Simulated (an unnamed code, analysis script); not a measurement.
# Collinear and non-collinear states of LaCo2P2, part 2 of 2

Wanted: the lowest arrangement of moments that fits this cell of LaCo2P2.

unnamed code; PBE, PAW set soft_1.

So far. Step 6 (Start: 90 degrees in a plane): It ends antiferromagnetic; the largest site carries 0.357 μB. Step 7 (Start: collinear ++--): It ends non-magnetic; the largest site carries 0 μB.

### Step 8. Start: tetrahedral

input.yaml reads:

```yaml
crystal:
  lattice:
    - [-3.800378647, 3.800378647, 0.0]
    - [3.800378647, 3.800378647, 0.0]
    - [1.9001893235, -1.9001893235, -5.5070500327]
  atoms:
    - { symbol: La, position: [0.0, 0.0, 0.0] }
    - { symbol: La, position: [0.5, 0.5, 0.0] }
    - { symbol: Co, position: [0.0, 0.25, 0.5], spin: 0.51, spin_axis: [0.57735, 0.57735, 0.57735] }
    - { symbol: Co, position: [0.5, 0.75, 0.5], spin: 0.51, spin_axis: [0.57735, -0.57735, -0.57735] }
    - { symbol: Co, position: [0.5, 0.25, 0.5], spin: 0.51, spin_axis: [-0.57735, 0.57735, -0.57735] }
    - { symbol: Co, position: [0.0, 0.75, 0.5], spin: 0.51, spin_axis: [-0.57735, -0.57735, 0.57735] }
    - { symbol: P, position: [0.64965091, 0.0, 0.29930182] }
    - { symbol: P, position: [0.14965091, 0.5, 0.29930182] }
    - { symbol: P, position: [0.35034909, 0.0, 0.70069818] }
    - { symbol: P, position: [0.85034909, 0.5, 0.70069818] }
kpoints:
  mp_grid: { grid: [8, 7, 8] }
hamiltonian:
  xc: pbe
  pseudopotentials: { kind: paw, paw: { folder: soft_1 } }
scf:
  occupations: { method: fermi_dirac, width: 0.05 }
  max_iter: 120
  convergence: { dr2_threshold: 1.0e-08 }
  lower_state_search: "off"
basis:
  ecutwfc: 420.0
magnetization:
  noncollinear: true
```

Run with:

```console
$ dft run input.yaml --threads 2 --pin off --max-ram 5632MiB --backend cpu --events-out ev --progress --plain --runs-dir out
```

It took 9.4 min on 2 threads of Arm Neoverse V1, shared host; peak memory 2.7 GiB.

It ends coplanar compensated; the largest site carries 0.411 μB.

### Step 9. Start: random 1

Random directions favour no pattern, so the moments can find one that was not thought of.

input.yaml, the sections that differ from step 8:

```yaml
crystal:
  lattice:
    - [-3.800378647, 3.800378647, 0.0]
    - [3.800378647, 3.800378647, 0.0]
    - [1.9001893235, -1.9001893235, -5.5070500327]
  atoms:
    - { symbol: La, position: [0.0, 0.0, 0.0] }
    - { symbol: La, position: [0.5, 0.5, 0.0] }
    - { symbol: Co, position: [0.0, 0.25, 0.5], spin: 0.51, spin_axis: [-0.879947, 0.335791, 0.336061] }
    - { symbol: Co, position: [0.5, 0.75, 0.5], spin: 0.51, spin_axis: [0.504432, -0.117786, 0.85538] }
    - { symbol: Co, position: [0.5, 0.25, 0.5], spin: 0.51, spin_axis: [0.469834, -0.419747, -0.776574] }
    - { symbol: Co, position: [0.0, 0.75, 0.5], spin: 0.51, spin_axis: [-0.817681, 0.141771, -0.557941] }
    - { symbol: P, position: [0.64965091, 0.0, 0.29930182] }
    - { symbol: P, position: [0.14965091, 0.5, 0.29930182] }
    - { symbol: P, position: [0.35034909, 0.0, 0.70069818] }
    - { symbol: P, position: [0.85034909, 0.5, 0.70069818] }
# kpoints, hamiltonian, scf, basis, magnetization: as in step 8
```

Elapsed: 29 min, on 2 threads; peak memory 3.5 GiB.

It ends ferromagnetic; the largest site carries 0.508 μB.

### Step 10. Another try

A test of how the program answers to a changed input.

input.yaml, as its differences from that of step 9:

```diff
@@ -23,3 +23,3 @@
   occupations: { method: fermi_dirac, width: 0.05 }
-  max_iter: 120
+  max_iter: 50
   convergence: { dr2_threshold: 1.0e-08 }
@@ -30 +30,3 @@
   noncollinear: true
+  initial_magnetization: 2.0
+  spin_locking: { lock_magnetization: hard }
```

Run with:

```console
$ dft run input.yaml --threads 4 --pin off --max-ram 11264MiB --backend cpu --events-out ev --progress --plain --runs-dir out
```

It took 0.03 s on 4 threads; peak memory 0.032 GiB.

The run ended with an error.

The program's message: “Error: 2 input errors — fix all and re-run”

The change that led to it: magnetization.

### Step 11. The textures side by side

The last two columns average e·e over the pairs of the two nearest shells of magnetic atoms: 1 is parallel, −1 opposed.

The states reached:

```
                start           final state  energy (meV/magnetic atom)  net moment (μB/cell)  mean moment (μB)  least moment (μB)  typed angles to the first (deg)  final angles to the first (deg)  triple product of the first three  mean cosine, nearest magnetic neighbours  second shell
                ferro         ferromagnetic                           0                 2.076            0.5076             0.5076                            0 0 0                            0 0 0                                  0                                         1             1
       collinear +-+-     antiferromagnetic                       20.53                     0             0.354              0.354                        180 0 180                        180 0 180                                  0                                         0            -1
90 degrees in a plane     antiferromagnetic                        20.1                     0            0.3575             0.3575                        90 180 90                        180 180 0                                  0                                         0            -1
       collinear ++--          non-magnetic                       29.66                     0                 0                  0                        0 180 180                                -                                  -                                         -             -
          tetrahedral  coplanar compensated                       16.86                     0            0.4114             0.4114                      109 109 109                        180 92 88                                  0                                         0            -1
             random 1         ferromagnetic                           0                 2.076            0.5076             0.5076                       101 145 55                            0 0 0                                  0                                         1             1
```

### Step 12. What came out

```yaml
lowest_state_found: ferromagnetic
mean_cosine_between_nearest_magnetic_neighbours_there: 1.0
net_moment_of_the_lowest_state: 2.08 μB a cell
mean_moment_in_the_lowest_state: 0.508 μB
```

The lowest state found is ferromagnetic, reached from the start «ferro», 16.9 meV a magnetic atom under the next one (coplanar compensated). 2 of the 6 converged starts end within 0.1 meV of the lowest. 3 starts left the typed angles, so their energies belong to the state reached. 1 of the starts lose their moments altogether. Without spin–orbit coupling only the angles between moments count. Only the listed patterns were tried. The 6 spinor runs took 74 min of wall time, added up. Computed site moments are spin alone, inside a sphere; measured ones hold the orbital part and are lowered by fluctuations. Energies are free energies at a smearing of 0.05 eV, and with partly filled levels differences shift, at times strongly, as the smearing goes to zero. In doubt: the program's search for lower states was switched off, so a lower magnetic state than those reached may exist.

Computed beside measured:

| quantity | measured | PBE, PAW set soft_1 |
| --- | --- | --- |
| moment (Co) (μB) | 0.44 | 0.51 (+15.4 %) |

Measured values from arxiv:2107.02560 (2021).

**Verdict.** The moment is off by +15.4 %. No cell relaxation is part of this session.

[Logs and program files are shortened in this print: banners, set-up blocks, solver, clock and traceback lines can be left out without a mark of their own.]

[Logs are printed without paths, hosts, clocks, repeated set-up lines and the standing remarks that a program may print on its own settings, such as how far it seeks lower states.]

[Hosts, paths, dates, database ids (printed as entryN), source tags and the programs' standing remarks are cut or masked in the printed files.]
